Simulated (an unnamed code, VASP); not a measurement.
# ZrSe2: VASP beside the unnamed code

Wanted: the spread between two codes on one cell, functional and k mesh.

Main program and level: unnamed code; plane waves, with VASP 6.6.1 beside it; band structure at PBE and single point at PBE.

## Step 1: The structure

The cell holds 3 atoms: 1 Zr and 2 Se. Its edges and angles: a = 4.315 Å, b = 4.315 Å, c = 12.000 Å, α = 90.0°, β = 90.0°, γ = 120.0°. Vacuum lies along c.

Structure file:

```
Zr Se
1.0
     4.31540    0.00000    0.00000
    -2.15770    3.73725    0.00000
     0.00000    0.00000   12.00000
Zr Se
1 2
Direct
  0.00000 0.00000 0.50000
  0.33333 0.66667 0.60908
  0.66667 0.33333 0.39092
```

## Step 2: VASP: band structure, PBE

Levels along a path test the potential and the projectors away from the mesh points.

Lines of VASP's logs that name or quote its potential files are left out.

INCAR

```
SYSTEM = ZrSe2
PREC = Accurate
ENCUT = 370
EDIFF = 1E-08
NELM = 100
ISMEAR = 0
SIGMA = 0.01
LREAL = .FALSE.
ALGO = Normal
GGA = PE
NBANDS = 18
LASPH = .TRUE.
LORBIT = 11
LWAVE = .TRUE.
LCHARG = .FALSE.
KPAR = 8
```

POSCAR

```
ZrSe2
1.0
    4.3153998800      0.0000000000      0.0000000000
   -2.1576999400      3.7372459236      0.0000000000
    0.0000000000      0.0000000000     12.0000000000
Zr Se
1 2
Direct
    0.0000000000      0.0000000000      0.5000000000
    0.3333333333      0.6666666667      0.6090785233
    0.6666666667      0.3333333333      0.3909214767
```

KPOINTS

```
Automatic mesh
0
Gamma
9 9 1
0 0 0
```

KPOINTS_OPT

```
Line mode
12
Line-mode
Reciprocal
  0.00000000   0.00000000   0.00000000 GAMMA
  0.50000000   0.00000000   0.00000000 M

  0.50000000   0.00000000   0.00000000 M
  0.33333333   0.33333333   0.00000000 K

  0.33333333   0.33333333   0.00000000 K
  0.00000000   0.00000000   0.00000000 GAMMA

  0.00000000   0.00000000   0.00000000 GAMMA
  0.00000000   0.00000000   0.50000000 A

  0.00000000   0.00000000   0.50000000 A
  0.50000000   0.00000000   0.50000000 L

  0.50000000   0.00000000   0.50000000 L
  0.33333333   0.33333333   0.50000000 H

  0.33333333   0.33333333   0.50000000 H
  0.00000000   0.00000000   0.50000000 A

  0.50000000   0.00000000   0.50000000 L
  0.50000000   0.00000000   0.00000000 M

  0.33333333   0.33333333   0.00000000 K
  0.33333333   0.33333333   0.50000000 H
```

PAW data sets: Zr_sv_GW and Se_GW (PBE family, release 64).

Run with:

```sh
mpirun -np 8 vasp_std
```

Numbers of over 12 decimals in the logs are rounded to 6 here.

Output:

```text
[banner, memory and clock lines left out]
running    8 mpi-ranks, on    1 nodes
 distrk:  each k-point on    1 cores,    8 groups
 distr:  one band on    1 cores,    1 groups

 POSCAR found type information on POSCAR ZrSe
 POSCAR found :  2 types and       3 ions
|                                                                             |
|           W    W    AA    RRRRR   N    N  II  N    N   GGGG   !!!           |
|           W    W   A  A   R    R  NN   N  II  NN   N  G    G  !!!           |
|           W    W  A    A  R    R  N N  N  II  N N  N  G       !!!           |
|           W WW W  AAAAAA  RRRRR   N  N N  II  N  N N  G  GGG   !            |
|           WW  WW  A    A  R   R   N   NN  II  N   NN  G    G                |
|           W    W  A    A  R    R  N    N  II  N    N   GGGG   !!!           |
|                                                                             |
|     For optimal performance we recommend to set                             |
|       NCORE = 2 up to number-of-cores-per-socket                            |
|     NCORE specifies how many cores store one orbital (NPAR=cpu/NCORE).      |
|     This setting can greatly improve the performance of VASP for DFT.       |
|     The default, NCORE=1 might be grossly inefficient on modern             |
|     multi-core architectures or massively parallel machines. Do your        |
|     Unfortunately you need to use the default for GW and RPA                |
|     calculations (for HF NCORE is supported but not extensively tested      |
|     yet).                                                                   |
|                                                                             |

 LDA part: xc-table for (Slater+PW92), standard interpolation
 POSCAR, INCAR and KPOINTS ok, starting setup
 FFT: planning ... GRIDC
 FFT: planning ... GRID_SOFT
 FFT: planning ... GRID
 WAVECAR not read
 entering main loop
       N       E                     dE             d eps       ncg     rms          rms(c)
DAV:   1     0.161290682713E+03    0.16129E+03   -0.91189E+03   520   0.799E+02
DAV:   2    -0.965689442674E+01   -0.17095E+03   -0.16810E+03   696   0.251E+02
DAV:   3    -0.246771860883E+02   -0.15020E+02   -0.14995E+02   610   0.748E+01
DAV:   4    -0.249574667709E+02   -0.28028E+00   -0.27992E+00   694   0.136E+01
DAV:   5    -0.249629712296E+02   -0.55045E-02   -0.54997E-02   640   0.143E+00    0.759E+00
DAV:   6    -0.205484278973E+02    0.44145E+01   -0.13480E+01   634   0.161E+01    0.276E+00
DAV:   7    -0.205337801218E+02    0.14648E-01   -0.12679E+00   550   0.553E+00    0.162E+00
DAV:   8    -0.205354130480E+02   -0.16329E-02   -0.26521E-01   628   0.289E+00    0.601E-01
DAV:   9    -0.205257845001E+02    0.96285E-02   -0.16293E-01   636   0.181E+00    0.289E-01
DAV:  10    -0.205217530538E+02    0.40314E-02   -0.22893E-02   596   0.778E-01    0.682E-02
DAV:  11    -0.205218132324E+02   -0.60179E-04   -0.13144E-03   542   0.232E-01    0.272E-02
DAV:  12    -0.205218281701E+02   -0.14938E-04   -0.16595E-04   624   0.763E-02    0.208E-02
DAV:  13    -0.205218944556E+02   -0.66286E-04   -0.25357E-04   598   0.572E-02    0.138E-02
DAV:  14    -0.205219833249E+02   -0.88869E-04   -0.82141E-05   580   0.412E-02    0.911E-03
DAV:  15    -0.205220504524E+02   -0.67128E-04   -0.42661E-05   576   0.284E-02    0.305E-03
DAV:  16    -0.205220600653E+02   -0.96129E-05   -0.43327E-06   640   0.996E-03    0.102E-03
DAV:  17    -0.205220619545E+02   -0.18892E-05   -0.55729E-07   592   0.400E-03    0.642E-04
DAV:  18    -0.205220622681E+02   -0.31354E-06   -0.69262E-08   616   0.146E-03    0.229E-04
DAV:  19    -0.205220623194E+02   -0.51317E-07   -0.20267E-08   502   0.737E-04    0.118E-04
DAV:  20    -0.205220623302E+02   -0.10832E-07   -0.62102E-09   432   0.511E-04    0.379E-05
DAV:  21    -0.205220623308E+02   -0.60459E-09   -0.53660E-10   306   0.183E-04
   1 F= -.20522062E+02 E0= -.20522062E+02  d E =-.702546E-48
 Start KPOINTS_OPT (optional k-point list driver)
k-point batch [1-12\108]
       N       E                     dE             ncg
DAV:   1    -0.224871581905E+04   -0.55688E+04      512
DAV:   2    -0.435386588182E+04   -0.21052E+04      594
DAV:   3    -0.456689428799E+04   -0.21303E+03      620
DAV:   4    -0.457315904967E+04   -0.62648E+01      638
DAV:   5    -0.457330009781E+04   -0.14105E+00      648
DAV:   6    -0.457330237122E+04   -0.22734E-02      662
DAV:   7    -0.457330245089E+04   -0.79676E-04      660
DAV:   8    -0.457330245383E+04   -0.29415E-05      662
DAV:   9    -0.457330245399E+04   -0.15553E-06      610
DAV:  10    -0.457330245400E+04   -0.71077E-08      518
[...]
k-point batch [97-108\108]
       N       E                     dE             ncg
DAV:   1    -0.249788901717E+04   -0.99257E+04      528
DAV:   2    -0.443025898377E+04   -0.19324E+04      618
DAV:   3    -0.460013672715E+04   -0.16988E+03      664
DAV:   4    -0.460442083669E+04   -0.42841E+01      612
DAV:   5    -0.460446943261E+04   -0.48596E-01      614
DAV:   6    -0.460447083522E+04   -0.14026E-02      654
DAV:   7    -0.460447089820E+04   -0.62983E-04      634
DAV:   8    -0.460447090166E+04   -0.34570E-05      582
DAV:   9    -0.460447090186E+04   -0.20644E-06      554
DAV:  10    -0.460447090188E+04   -0.14884E-07      558
DAV:  11    -0.460447090188E+04   -0.12551E-08      484
 writing wavefunctions
```

Parts of OUTCAR (step 2):

```text
ion  position               nearest neighbor table
   1  0.000  0.000  0.500-
   2  0.333  0.667  0.609-
   3  0.667  0.333  0.391-

  LATTYP: Found a hexagonal cell.
 ALAT       =     4.3153998800
 C/A-ratio  =     2.7807388269

 Subroutine GETGRP returns: Found 12 space group operations
 (whereof 12 operations were pure point group operations)

The static configuration has the point symmetry D_3d.

 Found     12 irreducible k-points:

   k-points           NKPTS =     12   k-points in BZ     NKDIM =     12   number of bands    NBANDS=     18

   dimension x,y,z NGX =    28 NGY =   28 NGZ =   80
   dimension x,y,z NGXF=    56 NGYF=   56 NGZF=  160

   ENCUT  =  370.0 eV  27.19 Ry    5.21 a.u.   6.77  6.77 18.82*2*pi/ulx,y,z

   NELECT =      24.0000    total number of electrons

 k-points in reciprocal lattice and weights: Automatic mesh
   0.00000000  0.00000000  0.00000000       0.012
   0.11111111 -0.00000000  0.00000000       0.074
   0.22222222  0.00000000  0.00000000       0.074
   0.33333333  0.00000000  0.00000000       0.074
   0.44444444  0.00000000  0.00000000       0.074
   0.11111111  0.11111111  0.00000000       0.074
   0.22222222  0.11111111  0.00000000       0.148
   0.33333333  0.11111111  0.00000000       0.148
   0.44444444  0.11111111  0.00000000       0.074
   0.22222222  0.22222222  0.00000000       0.074
   0.33333333  0.22222222  0.00000000       0.148
   0.33333333  0.33333333  0.00000000       0.025

 average (electrostatic) potential at core
       1-110.8242       2 -59.0929       3 -59.0929

 E-fermi :  -1.8087

 k-point     1 :       0.0000    0.0000    0.0000
  band No.  band energies     occupation
    ...
      8      -4.7511      2.00000
      9      -4.7396      2.00000
     10      -2.2309      2.00000
     11      -2.2179      2.00000
     12      -2.2179      2.00000
     13      -0.9253      0.00000
     14      -0.9253      0.00000
     15      -0.0190      0.00000
     16       2.4735      0.00000
     17       2.6179      0.00000
    ...

 k-point     2 :       0.1111   -0.0000    0.0000
  band No.  band energies     occupation
    ...
      8      -4.6834      2.00000
      9      -4.6792      2.00000
     10      -2.7761      2.00000
     11      -2.4729      2.00000
     12      -2.0952      2.00000
     13      -0.7601      0.00000
     14      -0.6553      0.00000
     15       0.1599      0.00000
     16       1.9206      0.00000
     17       2.4500      0.00000
    ...

 k-point     3 :       0.2222    0.0000    0.0000
  band No.  band energies     occupation
    ...
      8      -4.6017      2.00000
      9      -4.5015      2.00000
     10      -3.4881      2.00000
     11      -2.8946      2.00000
     12      -1.9498      2.00000
     13      -0.6504      0.00000
     14      -0.2679      0.00000
     15       0.2714      0.00000
     16       1.3544      0.00000
     17       2.2139      0.00000
    ...

  Total       -5.8571058     -5.8571058     -0.0347810     -0.0000000     -0.0000000      0.0000000
  in kB      -48.4886041    -48.4886041     -0.2879377     -0.0000000     -0.0000000      0.0000000
  external PRESSURE =     -32.4217153 kB  Pullay stress =       0.0000000 kB

  energy-cutoff  :      370.00
  volume of cell :      193.53
      direct lattice vectors                 reciprocal lattice vectors
     4.315399880  0.000000000  0.000000000     0.231728236  0.133788359  0.000000000
    -2.157699940  3.737245924  0.000000000     0.000000000  0.267576718  0.000000000
     0.000000000  0.000000000 12.000000000     0.000000000  0.000000000  0.083333333

 POSITION                                       TOTAL-FORCE (eV/Angst)
 -----------------------------------------------------------------------------------
      0.00000      0.00000      6.00000         0.000000      0.000000      0.000000
     -0.00000      2.49150      7.30894        -0.000000      0.000000      0.005378
      2.15770      1.24575      4.69106        -0.000000      0.000000     -0.005378
 -----------------------------------------------------------------------------------
    total drift:                               -0.000000     -0.000000     -0.000000

  FREE ENERGIE OF THE ION-ELECTRON SYSTEM (eV)
  ---------------------------------------------------
  free  energy   TOTEN  =       -20.5220623308 eV

  energy  without entropy=      -20.5220623308  energy(sigma->0) =      -20.52206233

 total charge
# of ion       s       p       d       f       tot
--------------------------------------------------
    1        2.397   5.745   0.943   0.010   9.095
    2        1.441   2.333   0.017   0.000   3.791
    3        1.441   2.333   0.017   0.000   3.791
--------------------------------------------------
tot          5.279  10.411   0.978   0.010  16.678

[... 3 further parts left out ...]
```

## Step 3: unnamed code: band structure, PBE

The unnamed code runs on its default PAW (the set named soft_2) files.

The same cell, functional, mesh and smearing now go to the unnamed code, which takes its cutoff from its data sets.

input.yaml

```yaml
crystal:
  lattice:
    - [4.31539988, 0.0, 0.0]
    - [-2.15769994, 3.7372459236, 0.0]
    - [0.0, 0.0, 12.0]
  atoms:
    - { symbol: Zr, position: [0.0, 0.0, 0.5] }
    - { symbol: Se, position: [0.3333333333, 0.6666666667, 0.6090785233] }
    - { symbol: Se, position: [0.6666666667, 0.3333333333, 0.3909214767] }
hamiltonian:
  xc: pbe
  pseudopotentials: { kind: paw }
kpoints:
  mp_grid: { grid: [9, 9, 1] }
  band_path:
    path:
      - [0.0, 0.0, 0.0]
      - [0.13636, 0.0, 0.0]
      - [0.31818, 0.0, 0.0]
      - [0.5, 0.0, 0.0]
      - [0.4697, 0.06061, 0.0]
      - [0.40909, 0.18182, 0.0]
      - [0.34848, 0.30303, 0.0]
      - [0.30303, 0.30303, 0.0]
      - [0.18182, 0.18182, 0.0]
      - [0.12121, 0.12121, 0.0]
      - [0.06061, 0.06061, 0.0]
      - [0.0, 0.0, 0.0]
      - [0.0, 0.0, 0.18182]
      - [0.0, 0.0, 0.27273]
      - [0.0, 0.0, 0.36364]
      - [0.0, 0.0, 0.5]
      - [0.13636, 0.0, 0.5]
      - [0.31818, 0.0, 0.5]
      - [0.5, 0.0, 0.5]
      - [0.4697, 0.06061, 0.5]
      - [0.40909, 0.18182, 0.5]
      - [0.34848, 0.30303, 0.5]
      - [0.30303, 0.30303, 0.5]
      - [0.18182, 0.18182, 0.5]
      - [0.06061, 0.06061, 0.5]
      - [0.5, 0.0, 0.5]
      - [0.5, 0.0, 0.31818]
      - [0.5, 0.0, 0.13636]
      - [0.5, 0.0, 0.0]
      - [0.33333, 0.33333, 0.13636]
      - [0.33333, 0.33333, 0.31818]
      - [0.33333, 0.33333, 0.5]
    npoints: 1
scf:
  occupations: { method: gaussian, width: 0.01 }
  n_extra_bands: 7
output:
  forces: true
  eigenvalues: true
  write_density: true
  write_potential: true
  elf: true
  volumetric_format: npy
```

Run with:

```sh
dft run input.yaml --threads 2 --pin off --max-ram 4608MiB --backend cpu --events-out ev --progress --plain --runs-dir out
```

Output:

```text
scf.n_extra_bands = 7 over 22 filled bands (N_el = 44.0): the run solves 29 bands
Engine: dft, aarch64-unknown-linux-gnu
Pseudopotentials: kind: paw
Pseudopotential: Zr, paw, valence charge 12, recommended cutoff 420 eV (normal), Zr.paw
Pseudopotential: Se, paw, valence charge 16, recommended cutoff 420 eV (normal), Se.paw
Functional definition: PBE
  parameter kappa = 0.804
  parameter beta = 0.066725
  exchange = pbe_x(kappa = kappa, mu = beta*pi^2/3)
  correlation = pbe_c(beta = beta)
Crystal: 3 atoms, lattice volume = 193.533 Å³
Basis set: ecut = 420 eV, 3791 PW (Γ), exchange–correlation on 60×60×162 points (8 copies of the dense FFT grid, shifted against one another)
Bands: 29, of which v1, the nominal top of the filled ones, is band 22 counted from 1 (21 counted from 0)
Symmetry: 12 space group operations
Space group: P-3m1 (ITA 164), of the structure as read, at distance tolerance 5.8e-5 Å
k-points: 12 of 81
Non-local potential: Zr, projectors of the file, l = 0: 3, l = 1: 2, l = 2: 2, l = 3: 2
Non-local potential: Se, projectors of the file, l = 0: 2, l = 1: 2, l = 2: 3, l = 3: 1
PAW form: soft (Blöchl's): semilocal exchange-correlation on the pseudo side does not see the compensation charge
PAW one-centre angular grid: Zr, 590 points (default); XC on 64 Gauss nodes
PAW one-centre angular grid: Se, 590 points (default); XC on 64 Gauss nodes
Initial density: superposition of atomic densities (neutral atoms: chi_scale 0, normalization atom), corrected by the library's trained network
Initial wavefunctions: pseudopotential atomic-orbital guess
Functional: x = pbe(κ = 0.804, μ = 0.219515), c = pbe(β = 0.066725)
SCF iter   1: F=—  HF=-15125.240940 eV  |F-HF|=—  |Δ(HF+E_count)|=         —  Δρ=2.30e-3  dr2=2.36e-2  ethr=1.77e-3  ⟨swp⟩=7.0  Hψ=1555  notcnv=0
preconditioner: auto → Resta (q_TF=auto, 2.131 Å⁻¹)  ε∞=2.8  [insulator: Δε(μ)=0.929 eV  Ē_g=7.878 eV  σ=0.010 eV  W_gap=1.00  n_scr=38 (ndim 8)  ℏωp=10.7 eV  f_vac=0.539  D(μ)=0.00/eV (n_scr^D=0)  ε∞_Penn≈2.8  vacuum switching on, ρ_ref=4.5e-3 e/Å³]
SCF iter   2: F=—  HF=-15125.238379 eV  |F-HF|=—  |Δ(HF+E_count)|=   2.56e-3  Δρ=1.08e-3  dr2=3.80e-3  ethr=5.36e-5  ⟨swp⟩=2.3  Hψ=589  notcnv=0  defer=22
SCF iter   3: F=—  HF=-15125.238435 eV  |F-HF|=—  |Δ(HF+E_count)|=   5.51e-5  Δρ=5.05e-4  dr2=5.28e-4  ethr=8.65e-6  ⟨swp⟩=2.2  Hψ=464  notcnv=0  defer=22
SCF iter   4: F=—  HF=-15125.239021 eV  |F-HF|=—  |Δ(HF+E_count)|=   5.86e-4  Δρ=1.54e-4  dr2=4.50e-5  ethr=1.20e-6  ⟨swp⟩=3.0  Hψ=635  notcnv=0  defer=22
SCF iter   5: F=—  HF=-15125.239004 eV  |F-HF|=—  |Δ(HF+E_count)|=   1.67e-5  Δρ=3.81e-5  dr2=3.69e-6  ethr=1.02e-7  ⟨swp⟩=2.1  Hψ=591  notcnv=0  defer=22
SCF iter   6: F=—  HF=-15125.239004 eV  |F-HF|=—  |Δ(HF+E_count)|=   3.58e-7  Δρ=1.10e-5  dr2=2.91e-7  ethr=8.38e-9  ⟨swp⟩=2.2  Hψ=454  notcnv=0  defer=22
SCF iter   7: F=-15125.239004 eV  HF=-15125.239004 eV  |F-HF|=1.31e-8  |Δ(HF+E_count)|=   2.03e-7  Δρ=2.05e-6  dr2=9.70e-9  ethr=2.27e-10  ⟨swp⟩=16.9  Hψ=2459  notcnv=0
SCF 1 converged in 7 iterations: F = -15125.239004 eV  dr2 = 9.70e-9
  greatest PAW one-centre occupation: 1.000 electrons in one spin orbital (limit 2), on the Se atom at site 2 (counted from 0), in its partial waves of l = 2
NSCF: frozen V_eff on 32 k-points
WARN: The output density's exchange-correlation potential varies sharply where the density is thin. Do not read a vacuum level from v_tot or v_xc, or from such a field of the output density. On a cell that repeats whose density bears no net charge and no dipole along the vacuum's axis use v_es (v_loc + v_h of the components); under efield.dipole_correction with no amplitude use v_es + v_field, which holds any externa [...]
SCF converged after 7 iterations
Free energy (F): -15125.239004 eV
Harris-Foulkes:  -15125.239004 eV  (|F-HF|=1.31e-8)
Internal energy: -15125.239004 eV  (E = F + TS)
E sigma→0 (E₀):  -15125.239004 eV
Fermi energy:    0.382365 eV
--- Per-component energies (eV) ---
  E_band       = -1270.120566
  E_kinetic    = 562.169556
  E_local      = -14990.412276  (includes V_loc(G=0)·N_el)
  E_nonlocal   = -1113.695038
  E_hartree    = 7148.379969
  E_xc         = -367.592183
  E_vxc        = -383.779713  (∫ρ·V_xc dr)
  E_paw        = -6775.635987  (= ΣΔE_a)
  E_vpaw       = 358.836643  (= ΣTr[D̂ρ^β])
  E_aug_tail   = -0.001160  (compensation charges beyond the density's cutoff)
  E_ewald      = 411.548115
  E_smearing   = -0.000000  (= −TS)
  E_closure    = -0.000000  (closes the sum)
  Σ components = -15125.239004   (vs F -15125.239004, Δ=0.00e0)
--- Forces (eV/Å), atoms counted from 1 ---
  atom   1  Zr    -0.00000000     0.00000000     0.00000000
  atom   2  Se     0.00000000     0.00000000     0.00231340
  atom   3  Se     0.00000000    -0.00000000    -0.00231340
  max |Σ_I F_I| component: 2.31e-18 eV/Å
--- Band table (eV; the first three rows and the last of 12) ---
  k-point 0: bands = [... 18 lower, -2.9411, -0.4290, -0.4193, -0.4193, 0.8746, 0.8746, 1.7789, 4.2774, ... 3 higher]
  k-point 1: bands = [... 18 lower, -2.8807, -0.9768, -0.6740, -0.2938, 1.0395, 1.1443, 1.9576, 3.7205, ... 3 higher]
  k-point 2: bands = [... 18 lower, -2.7014, -1.6884, -1.0953, -0.1497, 1.1485, 1.5313, 2.0696, 3.1560, ... 3 higher]
  k-point 11: bands = [... 18 lower, -2.9294, -1.3309, -1.3309, -1.3005, 1.0252, 1.9251, 1.9251, 3.5381, ... 3 higher]
```

Elapsed: 6.3 s, on 2 threads of Arm Neoverse N1, shared host; peak memory 0.45 GiB.

In the SCF lines HF is the Harris–Foulkes energy and dr2 the Hartree energy of the density residual, in eV; the loop may stop once dr2 is under the threshold and the program's other checks hold. Hψ counts applications of the Hamiltonian.

[end of part 1 of 2]

[Lines on the potential files, build, host, timing and source positions are cut from VASP's logs without a mark.]

[Logs are printed without paths, hosts, clocks, repeated set-up lines and the standing remarks that a program may print on its own settings, such as how far it seeks lower states.]

[Hosts, paths, dates, database ids (printed as entryN), source tags and the programs' standing remarks are cut or masked in the printed files.]
